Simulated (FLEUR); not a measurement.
**How a calculation on HfZrC2 (P4/mmm, 4 atoms in the cell) responds to its settings**

```
HfZrC2
1.0
    3.28845     0.00000     0.00000
    0.00000     3.28845     0.00000
    0.00000     0.00000     4.64268
Zr Hf C
1 1 2
Cartesian
  1.64422   1.64422   2.32134
  0.00000   0.00000   0.00000
  0.00000   0.00000   2.32134
  1.64422   1.64422   0.00000
```

Base run A: LDA (Perdew-Zunger), all-electron FLAPW (FLEUR), scalar-relativistic valence, self-consistent single point.

Its settings: Kmax = 4.1 1/bohr; GmaxXC = 16.4 1/bohr; xcFunctional = pz; jspins = 1; l_soc = F; mode = hist; fermiSmearingEnergy = 0.00367493 Htr; mesh (inpgen div1-3) = 7 7 5; inpgen gamma flag = false; Gmax = 16.4 1/bohr; numbands = 0; maxIterBroyd = 40; imix = Anderson; alpha = 0.05; precondParam = 0; minDistance = 1e-05 me/bohr^3; ctail = T; kcrel = 0; coretail_lmax = 0; theta = 0.

The starting cell comes from a database of computed structures (which also holds hypothetical and non-ambient phases and stackings), without a prior relaxation at this level. Its lattice was rescaled by a random factor within 2.5 % of one. Values depend on the basis (sphere radii, cutoffs, local orbitals), which need not be converged.

ΔF is the free energy per atom less that of run A. 

Run A gave: TS (meV/atom) 4.8; k-points 30; basis size 406.

Runs:
- B: fermiSmearingEnergy: 0.00367493 Htr → 0.00110248 Htr; kpt_div: 7 7 5 → 5 5 4; kpt_gamma: false → true
- C: kpt_div: 7 7 5 → 5 5 4; kpt_gamma: false → true
- D: fermiSmearingEnergy: 0.00367493 Htr → 0.0110248 Htr; kpt_div: 7 7 5 → 5 5 4; kpt_gamma: false → true
- E: fermiSmearingEnergy: 0.00367493 Htr → 0.00110248 Htr; kpt_div: 7 7 5 → 6 6 4; kpt_gamma: false → true
- F: kpt_div: 7 7 5 → 6 6 4; kpt_gamma: false → true
- G: fermiSmearingEnergy: 0.00367493 Htr → 0.0110248 Htr; kpt_div: 7 7 5 → 6 6 4; kpt_gamma: false → true
- H: fermiSmearingEnergy: 0.00367493 Htr → 0.00110248 Htr
- I: fermiSmearingEnergy: 0.00367493 Htr → 0.0110248 Htr
- J: fermiSmearingEnergy: 0.00367493 Htr → 0.00110248 Htr; kpt_div: 7 7 5 → 8 8 6; kpt_gamma: false → true
- K: kpt_div: 7 7 5 → 8 8 6; kpt_gamma: false → true
- L: fermiSmearingEnergy: 0.00367493 Htr → 0.0110248 Htr; kpt_div: 7 7 5 → 8 8 6; kpt_gamma: false → true

Q: What does run K change against A?

A: The free energy rises by 1.7 meV/atom.

Q: What does run L change against A?

A: The free energy goes down by 20.8 meV/atom.

```json
[
 {"run": "A", "ΔF (meV/atom)": "0.00", "TS (meV/atom)": "4.8", "k-points": "30", "basis size": "406"},
 {"run": "B", "ΔF (meV/atom)": "4.7", "TS (meV/atom)": "1.4", "k-points": "18", "basis size": "406"},
 {"run": "C", "ΔF (meV/atom)": "-0.05", "TS (meV/atom)": "8.3", "k-points": "18", "basis size": "406"},
 {"run": "D", "ΔF (meV/atom)": "-24.7", "TS (meV/atom)": "55.4", "k-points": "18", "basis size": "406"},
 {"run": "E", "ΔF (meV/atom)": "0.49", "TS (meV/atom)": "0.4", "k-points": "30", "basis size": "420"},
 {"run": "F", "ΔF (meV/atom)": "-2.1", "TS (meV/atom)": "5.8", "k-points": "30", "basis size": "420"},
 {"run": "G", "ΔF (meV/atom)": "-25.0", "TS (meV/atom)": "55.9", "k-points": "30", "basis size": "420"},
 {"run": "H", "ΔF (meV/atom)": "2.4", "TS (meV/atom)": "0.6", "k-points": "30", "basis size": "406"},
 {"run": "I", "ΔF (meV/atom)": "-22.1", "TS (meV/atom)": "56.7", "k-points": "30", "basis size": "406"},
 {"run": "J", "ΔF (meV/atom)": "3.6", "TS (meV/atom)": "0.5", "k-points": "60", "basis size": "420"},
 {"run": "K", "ΔF (meV/atom)": "1.67", "TS (meV/atom)": "4.4", "k-points": "60", "basis size": "420"},
 {"run": "L", "ΔF (meV/atom)": "-20.8", "TS (meV/atom)": "58.0", "k-points": "60", "basis size": "420"}
]
```
